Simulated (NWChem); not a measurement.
# C2H4AgNO; SMILES CC#[N]->[Ag][OH]

```xyz
9

Ag     0.0032    -0.7459    -0.0001
O     -0.0893    -2.7190     0.0002
H      0.8283    -3.0533     0.0002
C     -0.0031     3.8979    -0.0002
C     -0.0141     2.4470     0.0000
N     -0.0230     1.2787     0.0000
H      0.9154     4.2734     0.4938
H     -0.8846     4.2866     0.5482
H     -0.0317     4.2842    -1.0390
```
Atoms are numbered in this order, from 1.

Results from NWChem. Geometry: optimised at PBE-D3(BJ)/def2-SVP. Not confirmed as a minimum by frequencies. def2 effective core potentials on Ag; no spin-orbit coupling. Level SCAN/def2-SVP: energy and gradient on several grids; changes count from the extra-fine grid, which is no exact limit either.

| grid | size of the energy change (μHa) | largest change of a gradient component (μHa/bohr) | time, medium = 1 (rough) |
|---|---|---|---|
| xcoarse | 10000 | 20000 | about 1 |
| coarse | 400 | 8000 | about 1 |
| medium | 4000 | 3000 | about 1 |
| fine | 1000 | 2000 | about 1 |
| xfine | < 10 | < 30 | 2 |
